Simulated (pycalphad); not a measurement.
CALPHAD calculation (pycalphad, COST 507 light-alloy database (1999)), 1 atm. The data set is of 1999 and partly superseded. Phase fractions are per mole of atoms. Diffusion is slow at the low end, where real alloys seldom reach equilibrium.

Task: Give the equilibrium state of Ti-0.44W (at.%) at 770 K.

Result: HCP_A3, fraction 0.995, with 0.03 W at.%; BCC_A2, fraction 0.005, with 78.0 W at.%.

BCC_A2 is bcc; HCP_A3 is hcp.
